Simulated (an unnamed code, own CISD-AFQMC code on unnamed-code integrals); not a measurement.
HBCl, SMILES `[BH-]Cl` (lower singlet) (charge -1, multiplicity 1). This singlet lies 0.54 eV below the relaxed triplet at the level composite: frozen-core CCSD(T) with HF/aug-cc-pVQZ and the correlation energy extrapolated as X^-3 from aug-cc-pVTZ and aug-cc-pVQZ, plus CCSDT(Q) minus CCSD(T) in aug-cc-pVDZ // B3LYP-D3(BJ)/def2-TZVPD (unnamed code).

Cartesian coordinates (Å):
```xyz
3

B     -0.3557     0.6130     0.0000
Cl     1.3972    -0.1999     0.0000
H     -1.0415    -0.4131     0.0000
```
Charge -1, spin multiplicity 1.

Frozen-core correlation energies in aug-cc-pVDZ at a geometry from B3LYP-D3(BJ)/def2-TZVPD, on an HF energy of -484.72349 Ha (<S^2> = 0.00, restricted and unstable towards unrestricted orbitals). Wave-function levels are from the unnamed code, the walk from an own CISD-AFQMC code on the unnamed code integrals (time step 0.005/Ha, trial state from CCSD amplitudes, largest double 0.05).

```
level     correlation energy (mHa)
--------  ------------------------
MP2                         -241.3
CCSD                        -271.3
CCSD(T)                     -280.4
CCSDT(Q)                    -282.1
```

Task: What correlation energy does phaseless AFQMC give, and where does it lie among these levels?

Result: -281.8 ± 0.3 mHa (one standard error). AFQMC minus each level: MP2 -40.5 mHa, CCSD -10.5 mHa, CCSD(T) -1.4 mHa, CCSDT(Q) +0.3 mHa.
